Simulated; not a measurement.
# Gaps and decay in BP/AlN stacks, part 3 of 5

Aim: gap, minibands and decay constants of BP/AlN superlattices of several periods. The crystals are BP zinc blende(111) and AlN zinc blende(111), on a common net of side 3.217 Å (+0.0 % and +3.4 % against typed lattice constants near PBE's). Layer spacings come from each crystal relaxed along the normal on that net, and the joins take the mean spacing. The stacks are then relaxed. The first steps treat the bulk crystals alone. r2SCAN has lattice constants of its own, so the true strain differs.

r2SCAN DFT, plane waves, PAW files (the session's first sound run).

So far, gap on the k-mesh (eV): step 3 (band edges, strain -0.0001, crystal BP zinc blende(111)) 1.45; step 5 (band edges, strain 0.034, crystal AlN zinc blende(111)) 3.59.

## 7. Band edges of the superlattice, atomic layers of each crystal 2×8

The band edges of this cell are searched, off the mesh as well. The next step's energy window follows from its gap.

input.yaml

```yaml
crystal:
  lattice:
    - [3.217, 0.0, 0.0]
    - [-1.6085, 2.786003724, 0.0]
    - [-1.6085, 0.928667908, 12.5750530924]
  atoms:
    - { symbol: P, position: [0.0073530913, -0.0073530913, 0.0220593092] }
    - { symbol: B, position: [0.3598650631, 0.6401349369, 0.0795952622] }
    - { symbol: "N", position: [0.4019184417, 0.5980815583, 0.205755652] }
    - { symbol: Al, position: [0.7496889687, 0.2503110313, 0.2490676861] }
    - { symbol: "N", position: [0.7997128151, 0.2002871849, 0.3991390573] }
    - { symbol: Al, position: [0.1481784117, -0.1481784117, 0.4445357616] }
    - { symbol: "N", position: [0.1981834319, -0.1981834319, 0.5945503793] }
    - { symbol: Al, position: [0.5466297874, 0.4533702126, 0.6398890887] }
    - { symbol: "N", position: [0.5966386649, 0.4033613351, 0.7899149079] }
    - { symbol: Al, position: [0.9450308526, 0.0549691474, 0.835091481] }
kpoints:
  mp_grid: { grid: [12, 12, 2] }
  band_path: { path: [VBM, CBM], npoints: 24 }
scf:
  occupations: { method: fixed }
  max_iter: 120
hamiltonian:
  xc: r2scan
output:
  eigenvalues: true
  write_potential: true
  write_density: true
  volumetric_format: npy
  elf: true
```

Command:

```console
> dft run input.yaml --threads 4 --pin off --max-ram 8192MiB --backend cpu --events-out ev --progress --plain --runs-dir out
```

Numbers of over 12 decimals in the logs are rounded to 6 here.

The log of the run:

```text
Warning: the atoms were moved onto the symmetric positions of the space group found under crystal.symmetry.tolerance 1.0e-5 (fractional; no operation is sought that the atoms, as they stand in a round, miss by more than twice it, and no atom is moved by as much as it), and the run uses the moved positions. Before a round's move an operation carried an atom to 3.50e-6 Å from where it should land, the largest such dist [...]
[...]
Crystal: 10 atoms, lattice volume = 112.705 Å³
Basis set: ecut = 500 eV, 2829 PW (Γ), exchange–correlation on 96×96×384 points (64 copies of the dense FFT grid, shifted against one another)
Bands: 30, of which v1, the nominal top of the filled ones, is band 20 counted from 1 (19 counted from 0)
Symmetry: 2 space group operations
k-points: 86 of 288 (time reversal used)
[...]
SCF iter   1: F=—  HF=-4629.122915 eV  |F-HF|=—  |Δ(HF+E_count)|=         —  Δρ=7.88e-3  dr2=2.27e-1  dr2_τ=6.68e-1  ethr=1.77e-3  ⟨swp⟩=5.4  Hψ=11342  notcnv=0  defer=626
[...]
SCF iter   8: F=-4629.375873 eV  HF=-4629.375873 eV  |F-HF|=4.41e-10  |Δ(HF+E_count)|=  8.09e-11  Δρ=3.82e-6  dr2=1.61e-8  dr2_τ=1.47e-9  ethr=2.50e-10  ⟨swp⟩=16.0  Hψ=15059  notcnv=0
SCF 1 converged in 8 iterations: F = -4629.375873 eV  dr2 = 1.61e-8
[...]
SCF converged after 8 iterations
Free energy (F): -4629.375873 eV
[...]
Internal energy: -4629.375873 eV  (E = F + TS)
E sigma→0 (E₀):  -4629.375873 eV
Fermi energy:    8.692726 eV
[...]
--- Band table (eV; the first three rows and the last of 86) ---
  k-point 0: bands = [... 16 lower, 5.8337, 6.8099, 8.6927, 8.6927, 10.5082, 12.0543, 12.3068, 13.0827, ... 6 higher]
  k-point 1: bands = [... 16 lower, 5.8351, 6.2062, 8.6926, 8.6926, 11.1143, 11.2320, 12.6677, 13.0306, ... 6 higher]
  k-point 2: bands = [... 16 lower, 5.8237, 6.7860, 8.0059, 8.4785, 10.9249, 12.3385, 12.4972, 13.3158, ... 6 higher]
  k-point 85: bands = [... 16 lower, 4.8485, 5.3025, 6.4200, 6.8360, 10.4517, 10.6154, 11.6572, 13.0962, ... 6 higher]
```

It took 44 s on 4 threads of Arm Neoverse V2, shared host; peak memory 0.74 GiB; 2.9 min of CPU time.

This step gave:

- gap on the k-mesh: 1.314 eV
- gap on path: 1.314 eV, by band count; negative where bands overlap
- edge places on path: 0, 1.140 1/A along the path

The electronic bands at the labelled points (eV, zero at the Fermi level (highest filled level under fixed occupations); v1 is the highest filled band, c1 the lowest empty one):

| point | v4 | v3 | v2 | v1 | c1 | c2 | c3 | c4 |
| --- | --- | --- | --- | --- | --- | --- | --- | --- |
| VBM | -2.86 | -1.88 | 0.00 | 0.00 | 1.82 | 3.36 | 3.61 | 4.39 |
| halfway | -3.06 | -3.02 | -2.04 | -1.16 | 2.96 | 3.51 | 3.90 | 4.73 |
| CBM | -3.39 | -3.34 | -2.44 | -1.87 | 1.31 | 2.50 | 3.11 | 3.67 |

ELF in the ca plane at fractional y = 0.055, with atoms of P and Al within 0.2 Å of it. It is the smooth field of the valence electrons, not physical close to the nuclei.

Values, 5 rows by 16 columns, each cell a mean:
```
0.42 0.59 0.09 0.18 0.12 0.65 0.82 0.70 0.08 0.08 0.07 0.07 0.09 0.04 0.65 0.84
0.54 0.37 0.20 0.47 0.11 0.75 0.75 0.70 0.10 0.27 0.27 0.11 0.43 0.43 0.28 0.44
0.42 0.36 0.15 0.31 0.12 0.58 0.82 0.48 0.39 0.75 0.65 0.18 0.59 0.62 0.13 0.14
0.59 0.60 0.08 0.10 0.10 0.18 0.25 0.07 0.63 0.83 0.68 0.17 0.57 0.54 0.33 0.65
0.07 0.56 0.10 0.10 0.10 0.27 0.62 0.40 0.30 0.55 0.37 0.10 0.23 0.07 0.66 0.85
```
Columns run along c (12.7 Å), rows up along a (3.2 Å). Atoms in or near the plane, at fractional coordinates: P at (0.02, 0.01), Al at (0.84, 0.95).

Electrostatic potential energy in the ca plane at fractional y = 0.055, with atoms of P and Al within 0.2 Å of it. With pseudopotentials it is smooth inside the atoms' cores, unlike the true potential.

Values in eV, 5 rows by 16 columns, each cell a mean:
```
-25   1  10   2  -3   6 -10   6  11  11   9   8  -5  -1  -2  -5
  7   9   8  -6  -8   2 -24   5  11  11   9   9   3  -2   6   9
  9   9   9  -2  -4   7   1  -1   8   7   6   9  10   9  10  11
-14   2  10   8   7   8  -5  -9   5   2   6   9   8   2   6   5
-36 -11  10  10   8   8  -1  -3   8   9   9   8  -2  -4  -3 -12
```
Columns run along c (12.7 Å; values clipped at the 3rd and 97th percentile), rows up along a (3.2 Å). Atoms in or near the plane, at fractional coordinates: P at (0.02, 0.01), Al at (0.84, 0.95).

Valence density in the ca plane at fractional y = 0.055, with atoms of P and Al within 0.2 Å of it. It is the smooth field of the valence electrons, not physical close to the nuclei.

Ten steps, logarithmic in the rise over the least value, from '0' (0.1 e/Å³) to '9' (2.5 e/Å³), each cell a mean:
```
666531123223578874211111001210025677
666532333334689975200010001232224556
555422344335799975211232112344433344
344322444334688864234554322455432112
344422343333567654346765423455531012
565432223222345433467876433455532234
666531112111133223467776423455433456
556641011100234433456664312344334567
446641012212356654333432101221025677
```
Columns run along c (12.7 Å), rows up along a (3.2 Å). Atoms in or near the plane, at fractional coordinates: P at (0.02, 0.01), Al at (0.84, 0.95).

The searched edges give 1.31 eV, as on the mesh.

## 8. Minibands and complex bands along the stacking, atomic layers of each crystal 2×8, gap between the searched band edges 1.31437 eV

This step: r2SCAN DFT, plane waves, PAW files; complex bands by layer matching along the plane's normal.

The whole cell is now the period, so open channels are minibands and Im kz is the decay through the stack.

Edit input.yaml of step 7 so:

```diff
@@ -18,3 +18,2 @@
   mp_grid: { grid: [12, 12, 2] }
-  band_path: { path: [VBM, CBM], npoints: 24 }
 scf:
@@ -26,5 +25,6 @@
   eigenvalues: true
-  write_potential: true
-  write_density: true
-  volumetric_format: npy
-  elf: true
+  transmission:
+    leads: [[0, 0]]
+    kpoints: [[0.0, 0.0], [0.0, -0.5]]
+    e_range: [-1.5, 2.81]
+    de: 0.06
```

The log of the run:

```text
[...]
Crystal: 10 atoms, lattice volume = 112.705 Å³
Basis set: ecut = 500 eV, 2829 PW (Γ), exchange–correlation on 96×96×384 points (64 copies of the dense FFT grid, shifted against one another)
Bands: 30, of which v1, the nominal top of the filled ones, is band 20 counted from 1 (19 counted from 0)
Symmetry: 2 space group operations
k-points: 86 of 288 (time reversal used)
[...]
SCF iter   1: F=—  HF=-4629.122915 eV  |F-HF|=—  |Δ(HF+E_count)|=         —  Δρ=7.88e-3  dr2=2.27e-1  dr2_τ=6.68e-1  ethr=1.77e-3  ⟨swp⟩=5.4  Hψ=11342  notcnv=0  defer=626
[...]
SCF iter   8: F=-4629.375873 eV  HF=-4629.375873 eV  |F-HF|=4.41e-10  |Δ(HF+E_count)|=  8.09e-11  Δρ=3.82e-6  dr2=1.61e-8  dr2_τ=1.47e-9  ethr=2.50e-10  ⟨swp⟩=16.0  Hψ=15059  notcnv=0
SCF 1 converged in 8 iterations: F = -4629.375873 eV  dr2 = 1.61e-8
[...]
transmission: 17 of 34 steps passed
transmission: 34 of 34 steps passed
SCF converged after 8 iterations
Free energy (F): -4629.375873 eV
[...]
Internal energy: -4629.375873 eV  (E = F + TS)
E sigma→0 (E₀):  -4629.375873 eV
Fermi energy:    8.692726 eV
[...]
--- Band table (eV; the first three rows and the last of 86) ---
  k-point 0: bands = [... 16 lower, 5.8337, 6.8099, 8.6927, 8.6927, 10.5082, 12.0543, 12.3068, 13.0827, ... 6 higher]
  k-point 1: bands = [... 16 lower, 5.8351, 6.2062, 8.6926, 8.6926, 11.1143, 11.2320, 12.6677, 13.0306, ... 6 higher]
  k-point 2: bands = [... 16 lower, 5.8237, 6.7860, 8.0059, 8.4785, 10.9249, 12.3385, 12.4972, 13.3158, ... 6 higher]
  k-point 85: bands = [... 16 lower, 4.8485, 5.3025, 6.4200, 6.8360, 10.4517, 10.6154, 11.6572, 13.0962, ... 6 higher]
--- Transmission ---
  basis      : 91 plane waves across, 17 finite elements along
  points     : 2, as listed
  energies   : 72 from -1.500000 to 2.760000 eV about the Fermi level, 0.060000 eV apart; the leads are filled to 0.657185 eV, and channels, transmission and decay are at 0.660000 eV
  crystal 0  : P1B1N4Al4, at the sites [0, 0], period 12.5751 Å: whole cells are its period
    offset         : up to 0.0000 Å between an atom of the period and one for which it stands
    channels       : 0.000000e0 a spin
    conductance    : none, the energies end too early or step too widely for 300 K: set another output.transmission.e_range or a lower de, or, where they end at an eighth of basis.ecutwfc, a higher one
    slowest decay  : 0.2278 /Å at (0.0000, 0.0000)
```

It took 18 s on 4 threads; peak memory 0.74 GiB.

Numbers from this step:

| Item | Value |
| --- | --- |
| decay constant at the filling level, zone centre | 0.2278 Å⁻¹ |
| decay constant at the filling level, slowest listed point | 0.2278 Å⁻¹ |

Lower lead, k parallel (0, 0); values up to 1.433 1/Å, a degenerate pair printed once or twice; energies at which all values exceed this have no row. Table of Im kz of the slowest decaying states by energy, zero at the highest filled level on the SCF mesh:

| energy (eV) | decay 1 (Å⁻¹) | decay 2 (Å⁻¹) | decay 3 (Å⁻¹) | decay 4 (Å⁻¹) |
| --- | --- | --- | --- | --- |
| -1.380 | 0.163 | 0.796 | 1.35 | 1.35 |
| -1.200 | 0.184 | 0.796 | 1.34 | - |
| -1.020 | 0.201 | 0.792 | 1.33 | - |
| -0.780 | 0.218 | 0.779 | 1.32 | 1.42 |
| -0.600 | 0.227 | 0.762 | 1.31 | 1.31 |
| -0.420 | 0.234 | 0.737 | 1.30 | 1.38 |
| -0.180 | 0.240 | 0.672 | 1.28 | 1.36 |
| 0.000 | 0.105 | 0.106 | 0.241 | 1.27 |
| 0.180 | 0.241 | 0.671 | 1.26 | 1.33 |
| 0.420 | 0.236 | 0.736 | 1.24 | 1.31 |
| 0.600 | 0.230 | 0.761 | 1.23 | 1.29 |
| 0.780 | 0.222 | 0.778 | 1.22 | 1.27 |
| 1.020 | 0.205 | 0.794 | 1.20 | 1.25 |
| 1.200 | 0.187 | 0.801 | 1.19 | 1.19 |
| 1.380 | 0.163 | 0.806 | 1.17 | 1.21 |
| 1.620 | 0.115 | 0.810 | 1.15 | 1.19 |
| 1.800 | 0.0333 | 0.811 | 1.14 | 1.17 |
| 1.980 | 0.810 | 1.12 | 1.15 | - |
| 2.220 | 0.807 | 1.10 | 1.12 | - |
| 2.400 | 0.804 | 1.09 | 1.09 | 1.10 |
| 2.580 | 0.799 | 1.07 | 1.07 | 1.07 |

Lower lead, k parallel (0, -0.5); values up to 1.433 1/Å, a degenerate pair printed once or twice; energies at which all values exceed this have no row. Table of Im kz of the slowest decaying states by energy, zero at the highest filled level on the SCF mesh:

| energy (eV) | decay 1 (Å⁻¹) | decay 2 (Å⁻¹) | decay 3 (Å⁻¹) | decay 4 (Å⁻¹) |
| --- | --- | --- | --- | --- |
| -1.50 | 0.289 | 0.338 | 0.431 | 1.02 |
| -1.32 | 0.310 | 0.338 | 0.473 | 0.998 |
| -1.14 | 0.328 | 0.338 | 0.504 | 0.979 |
| -0.96 | 0.336 | 0.342 | 0.529 | 0.959 |
| -0.84 | 0.334 | 0.351 | 0.543 | 0.946 |
| -0.66 | 0.329 | 0.362 | 0.561 | 0.926 |
| -0.48 | 0.324 | 0.371 | 0.576 | 0.905 |
| -0.30 | 0.316 | 0.379 | 0.588 | 0.884 |
| -0.12 | 0.306 | 0.386 | 0.599 | 0.863 |
| 0.00 | 0.299 | 0.389 | 0.605 | 0.848 |
| 0.06 | 0.295 | 0.391 | 0.608 | 0.841 |
| 0.18 | 0.285 | 0.394 | 0.613 | 0.826 |
| 0.36 | 0.269 | 0.397 | 0.620 | 0.804 |
| 0.54 | 0.249 | 0.400 | 0.625 | 0.781 |
| 0.72 | 0.225 | 0.401 | 0.630 | 0.757 |
| 0.90 | 0.193 | 0.402 | 0.633 | 0.733 |
| 1.08 | 0.149 | 0.402 | 0.635 | 0.708 |
| 1.20 | 0.106 | 0.402 | 0.637 | 0.691 |
| 1.38 | 0.401 | 0.638 | 0.665 | - |
| 1.56 | 0.399 | 0.638 | 0.638 | - |
| 1.74 | 0.396 | 0.610 | 0.637 | - |
| 1.92 | 0.00569 | 0.392 | 0.580 | 0.636 |
| 2.10 | 0.387 | 0.548 | 0.634 | - |
| 2.22 | 0.384 | 0.524 | 0.632 | - |
| 2.40 | 0.376 | 0.485 | 0.629 | - |
| 2.58 | 0.0708 | 0.366 | 0.437 | 0.626 |
| 2.76 | 0.144 | 0.349 | 0.358 | 0.621 |

At +0.66 eV, the grid energy nearest the filling level (the middle of the gap on the SCF mesh), the slowest state at the listed wavevectors decays with κ = 0.228 Å⁻¹, its amplitude falling by e over 4.4 Å.

(Continued in part 4 of 5.)

[Logs are printed without paths, hosts, clocks, repeated set-up lines and the standing remarks that a program may print on its own settings, such as how far it seeks lower states.]

[Hosts, paths, dates, database ids (printed as entryN), source tags and the programs' standing remarks are cut or masked in the printed files.]
